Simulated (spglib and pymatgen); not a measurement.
```
K2Hg2SCl4O3
1.0
    9.79885     0.00000     0.00000
    0.00000     6.11676     0.00000
   -3.64865     0.00000     9.76989
K Hg S Cl O
4 4 2 8 6
Direct
  0.40010   0.75000   0.82290
  0.59990   0.25000   0.17710
  0.87220   0.75000   0.05640
  0.12780   0.25000   0.94360
  0.59260   0.25000   0.63180
  0.40740   0.75000   0.36820
  0.88410   0.75000   0.52760
  0.11590   0.25000   0.47240
  0.30740   0.75000   0.11810
  0.69260   0.25000   0.88190
  0.58010   0.75000   0.60760
  0.41990   0.25000   0.39240
  0.16230   0.75000   0.46740
  0.83770   0.25000   0.53260
  0.98110   0.25000   0.23390
  0.01890   0.75000   0.76610
  0.27680   0.25000   0.70680
  0.72320   0.75000   0.29320
  0.85250   0.25000   0.91940
  0.14750   0.75000   0.08060
  0.64020   0.45050   0.93140
  0.35980   0.54950   0.06860
  0.35980   0.95050   0.06860
  0.64020   0.04950   0.93140
```

**Question.** Give the reciprocal lattice vectors (with 2π) and the volume of the Brillouin zone.

**Answer.** rows in 1/Å:
```
0.6412  0.0000  0.2395
0.0000  1.0272  0.0000
0.0000  0.0000  0.6431
```

Zone volume 0.4236 Å⁻³.

**Question.** Reduce the Γ-centred 6×8×6 Monkhorst–Pack mesh by symmetry and time reversal: how many points are left?

**Answer.** 100 of 288.

Coordinates from mp-559061 of the Materials Project (computed, not measured). (spglib and pymatgen; tolerance 0.01 Å.)
